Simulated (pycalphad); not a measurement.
An equivalent pycalphad script:

```python
from pycalphad import Database, equilibrium, calculate, variables as v
import numpy as np
db = Database('COST507.tdb')
comps = ['SN', 'ZN', 'VA']
phases = ['BCT_A5', 'HCP_ZN', 'LIQUID']
eq = equilibrium(db, comps, phases, {v.X('ZN'): 0.0607, v.T: np.arange(650, 299, -10), v.P: 101325, v.N: 1}, output=['HM', 'SM'])
```

Source of the numbers: pycalphad with the COST 507 light-alloy database (1999); pressure 1 atm. The data set is of 1999 and partly superseded. Amounts are mole fractions of atoms.

Results at three of the temperatures:

```
T = 610.00 K, P = 101325 Pa, N = 1 mol of atoms
G = -36553 J/mol, H = 16585 J/mol, S = 87.11 J/(mol K)  (SER reference)
chemical potentials (J/mol): Sn -36530, Zn -36898
phase             fraction      x(Sn)      x(Zn)
LIQUID              1.0000     0.9393     0.0607
```

```
T = 560.00 K, P = 101325 Pa, N = 1 mol of atoms
G = -32257 J/mol, H = 15166 J/mol, S = 84.68 J/(mol K)  (SER reference)
chemical potentials (J/mol): Sn -32280, Zn -31898
phase             fraction      x(Sn)      x(Zn)
LIQUID              1.0000     0.9393     0.0607
```

```
T = 520.00 K, P = 101325 Pa, N = 1 mol of atoms
G = -28911 J/mol, H = 14019 J/mol, S = 82.56 J/(mol K)  (SER reference)
chemical potentials (J/mol): Sn -28972, Zn -27965
phase             fraction      x(Sn)      x(Zn)
LIQUID              1.0000     0.9393     0.0607
```

Changes of the phase set, refined by bisection:

```csv
T (K),phases above,phases below
488.9,liquid,bct (Sn) + liquid
471.7,bct (Sn) + liquid,bct (Sn) + hcp (Zn)
```
